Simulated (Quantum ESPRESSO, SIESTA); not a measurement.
A Quantum ESPRESSO input for a self-consistent single point of Zn (P1, 4 atoms in the cell) (DFT, PBE, plane waves, PSlibrary PAW (PBE) pseudopotentials):

```fortran
&CONTROL
 calculation = 'scf',
 prefix = 'pwscf',
 outdir = './tmp',
 pseudo_dir = './',
 verbosity = 'high',
 tprnfor = .true.,
 tstress = .true.,
/
&SYSTEM
 ibrav = 0,
 nat = 4,
 ntyp = 1,
 ecutwfc = 50,
 ecutrho = 300,
 occupations = 'smearing',
 smearing = 'gaussian',
 degauss = 0.019992,
/
&ELECTRONS
 conv_thr = 1.0d-10,
/
ATOMIC_SPECIES
Zn    65.3800  Zn.pbe-dn-kjpaw_psl.1.0.0.UPF
ATOMIC_POSITIONS {crystal}
Zn    0.0185100000    0.0130420000   -0.0014930000
Zn   -0.0019440000   -0.0033390000    0.5028290000
Zn    0.3454290000    0.6783490000    0.2477160000
Zn    0.6380050000    0.3119490000    0.7509480000
K_POINTS {automatic}
13 13 4  0 0 0
CELL_PARAMETERS {angstrom}
   2.8313980000     0.0000000000     0.0000000000
  -1.4156990000     2.4520630000     0.0000000000
   0.0000000000     0.0000000000     9.1100450000
```

Q: Write the same calculation as an input for SIESTA.

A: This is the input that was run; spellings and numerical settings could be chosen otherwise.

```
# files in the folder: Zn.psml (PseudoDojo PBE standard)
SystemName  Zn
SystemLabel Zn

NumberOfAtoms                4
NumberOfSpecies              1
%block ChemicalSpeciesLabel
  1 30 Zn
%endblock ChemicalSpeciesLabel
LatticeConstant              2.831398 Ang
%block LatticeVectors
     1.000000000    0.000000000    0.000000000
    -0.500000000    0.866025546    0.000000000
     0.000000000    0.000000000    3.217507747
%endblock LatticeVectors
AtomicCoordinatesFormat      Bohr
%block AtomicCoordinatesAndAtomicSpecies
     0.064147945    0.060433074   -0.025702727  1
    -0.001468731   -0.015472016    8.656447638  1
     0.033465120    3.143284423    4.264552329  1
     2.579136375    1.445486663   12.927937809  1
%endblock AtomicCoordinatesAndAtomicSpecies

XC.functional                GGA
XC.authors                   PBE
PAO.BasisSize                DZP
PAO.EnergyShift              0.005 Ry
MeshCutoff                   300 Ry
%block kgrid.MonkhorstPack
   13   0   0  0.0
    0  13   0  0.0
    0   0   4  0.0
%endblock kgrid.MonkhorstPack
OccupationFunction           MP
OccupationMPOrder            0
ElectronicTemperature        3156.43 K

MaxSCFIterations             150
SCF.Mixer.Method             Pulay
SCF.Mixer.Weight             0.1
SCF.Mixer.History            8
SCF.DM.Tolerance             1.0E-04
Diag.ParallelOverK           true
WriteForces                  true
Charge.Mulliken              end
```

Basis, cutoffs, solver keys and any potentials are the target program's own. This input uses DFT, GGA PBE, numerical atomic orbitals DZP, PseudoDojo PBE standard norm-conserving potentials (rewritten from UPF to PSML).

The starting cell was generated: these elements placed on a structure prototype, without a prior relaxation; it need not be a known phase or ordering of this composition. Its lattice was rescaled by a random factor within 2.5 % of one. For this run, on top of that: atoms moved at random.
